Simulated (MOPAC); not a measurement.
Input file for MOPAC: PM3 on C4H10O (SMILES CCOCC), a point of a torsion scan.

```
PM3 1SCF PRECISE CHARGE=0 THREADS=1
C4H10O

C      2.45210202 1    -0.25256676 1    -0.29228184 1
C      1.10382105 1     0.40468746 1    -0.02590087 1
O      0.29754187 1    -0.09733695 1     1.03341993 1
C      0.73824545 1    -1.17841703 1     1.82302265 1
C      1.57301340 1    -0.74402029 1     3.02969521 1
H      3.09618830 1    -0.21576288 1     0.58184432 1
H      2.33878794 1    -1.28747968 1    -0.60720965 1
H      2.93725551 1     0.29285976 1    -1.09816454 1
H      1.26940004 1     1.46963370 1     0.18964651 1
H      0.49156416 1     0.33903851 1    -0.93579212 1
H      1.28444971 1    -1.91990122 1     1.23049257 1
H     -0.18482518 1    -1.64571982 1     2.18249651 1
H      1.78693049 1    -1.60637624 1     3.65601984 1
H      1.01869789 1    -0.01235857 1     3.61165240 1
H      2.51347701 1    -0.29448958 1     2.72155388 1
```

Output:

```
*******************************************************************************
 **                                                                           **
 **                              MOPAC v23.2.5                                **
 **                                                                           **
 *******************************************************************************
 ** MOPAC's Digital Object Identifier: https://doi.org/10.5281/zenodo.6511958 **
 **                                                                           **
 ** Please cite the open-source release paper for use of this MOPAC version:  **
 ** J. E. Moussa and J. J. P. Stewart (2026)                                  **
 ** MOPAC: An open-source semiempirical molecular orbital program             **
 ** J. Open Source Softw., 11(119), 8025, https://doi.org/10.21105/joss.08025 **
 *******************************************************************************

                              PM3 CALCULATION RESULTS

 *******************************************************************************
 *  PM3        - The PM3 Hamiltonian to be used
 *
 *
 *
 *                 CHARGE ON SYSTEM = 0
 *
 *
 *
 *  PRECISE    - TIGHTER CRITERIA TO BE USED
 *  1SCF       - DO 1 SCF AND THEN STOP
 *  THREADS=1  - MULTI-THREADING NOT USED
 *  T=         - A TIME OF 172800.0 SECONDS REQUESTED
 *  DUMP=N     - RESTART FILE WRITTEN EVERY 7200.0 SECONDS REQUESTED
 *******************************************************************************
PM3 1SCF PRECISE CHARGE=0 THREADS=1
 C4H10O

   ATOM   CHEMICAL          X               Y               Z
  NUMBER   SYMBOL      (ANGSTROMS)     (ANGSTROMS)     (ANGSTROMS)

     1       C          2.45210202  *  -0.25256676  *  -0.29228184  *
     2       C          1.10382105  *   0.40468746  *  -0.02590087  *
     3       O          0.29754187  *  -0.09733695  *   1.03341993  *
     4       C          0.73824545  *  -1.17841703  *   1.82302265  *
     5       C          1.57301340  *  -0.74402029  *   3.02969521  *
     6       H          3.09618830  *  -0.21576288  *   0.58184432  *
     7       H          2.33878794  *  -1.28747968  *  -0.60720965  *
     8       H          2.93725551  *   0.29285976  *  -1.09816454  *
     9       H          1.26940004  *   1.46963370  *   0.18964651  *
    10       H          0.49156416  *   0.33903851  *  -0.93579212  *
    11       H          1.28444971  *  -1.91990122  *   1.23049257  *
    12       H         -0.18482518  *  -1.64571982  *   2.18249651  *
    13       H          1.78693049  *  -1.60637624  *   3.65601984  *
    14       H          1.01869789  *  -0.01235857  *   3.61165240  *
    15       H          2.51347701  *  -0.29448958  *   2.72155388  *



          CARTESIAN COORDINATES

    NO.       ATOM           X           Y           Z

     1         C          2.4521     -0.2526     -0.2923
     2         C          1.1038      0.4047     -0.0259
     3         O          0.2975     -0.0973      1.0334
     4         C          0.7382     -1.1784      1.8230
     5         C          1.5730     -0.7440      3.0297
     6         H          3.0962     -0.2158      0.5818
     7         H          2.3388     -1.2875     -0.6072
     8         H          2.9373      0.2929     -1.0982
     9         H          1.2694      1.4696      0.1896
    10         H          0.4916      0.3390     -0.9358
    11         H          1.2844     -1.9199      1.2305
    12         H         -0.1848     -1.6457      2.1825
    13         H          1.7869     -1.6064      3.6560
    14         H          1.0187     -0.0124      3.6117
    15         H          2.5135     -0.2945      2.7216

  H: (PM3): J. J. P. STEWART, J. COMP. CHEM. 10, 209 (1989).
  C: (PM3): J. J. P. STEWART, J. COMP. CHEM. 10, 209 (1989).
  O: (PM3): J. J. P. STEWART, J. COMP. CHEM. 10, 209 (1989).

           Empirical Formula: C4 H10 O  =    15 atoms



      MOLECULAR POINT GROUP   :   C1


      RHF CALCULATION, NO. OF DOUBLY OCCUPIED LEVELS = 16


 -------------------------------------------------------------------------------
 PM3 1SCF PRECISE CHARGE=0 THREADS=1
 C4H10O



     1SCF WAS SPECIFIED, SO BFGS WAS NOT USED
     SCF FIELD WAS ACHIEVED


                              PM3 CALCULATION
                                                       MOPAC v23.2.5 Linux




          FINAL HEAT OF FORMATION =        -54.96681 KCAL/MOL =    -229.98114 KJ/MOL


          COSMO AREA              =        123.47 SQUARE ANGSTROMS
          COSMO VOLUME            =        111.53 CUBIC ANGSTROMS

          IONIZATION POTENTIAL    =         10.378618 EV
          HOMO LUMO ENERGIES (EV) =        -10.379  2.896
          NO. OF FILLED LEVELS    =         16
          MOLECULAR WEIGHT        =         74.1224         POINT GROUP:  C1

          MOLECULAR DIMENSIONS (Angstroms)

            Atom       Atom       Distance
            H    13    H     8     5.24715
            H     9    H     7     3.06244
            H    15    H    12     2.98015


          SCF CALCULATIONS        =          1





   ATOM   CHEMICAL          X               Y               Z
  NUMBER   SYMBOL      (ANGSTROMS)     (ANGSTROMS)     (ANGSTROMS)

     1       C          2.45210202  *  -0.25256676  *  -0.29228184  *
     2       C          1.10382105  *   0.40468746  *  -0.02590087  *
     3       O          0.29754187  *  -0.09733695  *   1.03341993  *
     4       C          0.73824545  *  -1.17841703  *   1.82302265  *
     5       C          1.57301340  *  -0.74402029  *   3.02969521  *
     6       H          3.09618830  *  -0.21576288  *   0.58184432  *
     7       H          2.33878794  *  -1.28747968  *  -0.60720965  *
     8       H          2.93725551  *   0.29285976  *  -1.09816454  *
     9       H          1.26940004  *   1.46963370  *   0.18964651  *
    10       H          0.49156416  *   0.33903851  *  -0.93579212  *
    11       H          1.28444971  *  -1.91990122  *   1.23049257  *
    12       H         -0.18482518  *  -1.64571982  *   2.18249651  *
    13       H          1.78693049  *  -1.60637624  *   3.65601984  *
    14       H          1.01869789  *  -0.01235857  *   3.61165240  *
    15       H          2.51347701  *  -0.29448958  *   2.72155388  *

                             CARTESIAN COORDINATES

   1    C        2.452102020    -0.252566760    -0.292281840
   2    C        1.103821050     0.404687460    -0.025900870
   3    O        0.297541870    -0.097336950     1.033419930
   4    C        0.738245450    -1.178417030     1.823022650
   5    C        1.573013400    -0.744020290     3.029695210
   6    H        3.096188300    -0.215762880     0.581844320
   7    H        2.338787940    -1.287479680    -0.607209650
   8    H        2.937255510     0.292859760    -1.098164540
   9    H        1.269400040     1.469633700     0.189646510
  10    H        0.491564160     0.339038510    -0.935792120
  11    H        1.284449710    -1.919901220     1.230492570
  12    H       -0.184825180    -1.645719820     2.182496510
  13    H        1.786930490    -1.606376240     3.656019840
  14    H        1.018697890    -0.012358570     3.611652400
  15    H        2.513477010    -0.294489580     2.721553880


           Empirical Formula: C4 H10 O  =    15 atoms



      MOLECULAR POINT GROUP   :   C1


                  EIGENVALUES
 -39.43385 -32.42788 -30.91357 -23.91450 -21.10511 -17.60204 -16.83743 -16.14408
 -14.59815 -14.32115 -13.68085 -13.23787 -12.83894 -12.36811 -11.68666 -10.37862
   2.89566   3.38246   3.70328   3.86763   3.96196   4.02365   4.06962   4.29640
   4.52528   4.59119   4.67290   4.80007   4.88897   6.24959


              NET ATOMIC CHARGES AND DIPOLE CONTRIBUTIONS

  ATOM NO.   TYPE          CHARGE      No. of ELECS.   s-Pop       p-Pop
    1          C          -0.147875        4.1479     1.14251     3.00537
    2          C           0.065709        3.9343     1.15562     2.77867
    3          O          -0.275466        6.2755     1.85041     4.42505
    4          C           0.066290        3.9337     1.15211     2.78160
    5          C          -0.150093        4.1501     1.14539     3.00470
    6          H           0.050694        0.9493     0.94931
    7          H           0.047191        0.9528     0.95281
    8          H           0.047639        0.9524     0.95236
    9          H           0.036354        0.9636     0.96365
   10          H           0.037670        0.9623     0.96233
   11          H           0.033233        0.9668     0.96677
   12          H           0.051122        0.9489     0.94888
   13          H           0.044178        0.9558     0.95582
   14          H           0.050471        0.9495     0.94953
   15          H           0.042884        0.9571     0.95712
 DIPOLE           X         Y         Z       TOTAL
 POINT-CHG.     0.884    -0.477    -0.211     1.027
 HYBRID         0.427    -0.132    -0.068     0.452
 SUM            1.311    -0.610    -0.278     1.473


          ATOMIC ORBITAL ELECTRON POPULATIONS

     Atom    s        px        py        pz
    1  C   1.14251   0.97835   1.00990   1.01712
    2  C   1.15562   0.91437   0.96118   0.90312
    3  O   1.85041   1.45018   1.51705   1.45782
    4  C   1.15211   0.97825   0.89190   0.91145
    5  C   1.14539   1.00254   1.01278   0.98938
    6  H   0.94931
    7  H   0.95281
    8  H   0.95236
    9  H   0.96365
   10  H   0.96233
   11  H   0.96677
   12  H   0.94888
   13  H   0.95582
   14  H   0.94953
   15  H   0.95712

 **********************
 *                    *
 * JOB ENDED NORMALLY *
 *                    *
 **********************




 == MOPAC DONE ==
```

The run finished.

Cost: around 0.020 core-seconds (rough).
